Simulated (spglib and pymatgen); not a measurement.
Cu₃Sn in Pmmn

Space group Pmmn, origin choice 1 (No. 59); a = 4.324 Å, b = 5.433 Å, c = 4.765 Å, α = 90.00°, β = 90.00°, γ = 90.00°

```
atom  site  symmetry       x       y       z
----  ----  --------  ------  ------  ------
Cu      2b       mm2  0.5000  0.0000  0.3010
Cu      4e       m..  0.0000  0.2495  0.1558
Sn      2a       mm2  0.0000  0.0000  0.6588
```

Problem. Do the factor-group analysis of the Γ-point phonons.

Solution. Point group mmm, 8 atoms in the primitive cell, 24 modes. Γ = 4Ag + B1g + 3B2g + 4B3g + Au + 4B1u + 4B2u + 3B3u. Acoustic: B1u + B2u + B3u. IR active: 3B1u + 3B2u + 2B3u. Raman active: 4Ag + B1g + 3B2g + 4B3g. Silent: Au. (Labels as in phonopy's character tables, standard setting.)

Problem. State what symmetry allows for the dielectric, piezoelectric and elastic tensors.

Solution. 
- Point group: mmm
- Centre of inversion: yes
- Chiral (Sohncke) group: no
- Spontaneous polarisation: forbidden
- Dielectric tensor: 3 independent; non-zero ε11, ε22, ε33
- Piezoelectric tensor: all zero
- Elastic tensor: 9 independent; non-zero C11, C12, C13, C22, C23, C33, C44, C55, C66

(Cartesian frame: a along x, b in the xy plane; Voigt indices.)

Structure: Materials Project mp-581786, relaxed with DFT. Worked out with spglib and pymatgen to 0.01 Å.
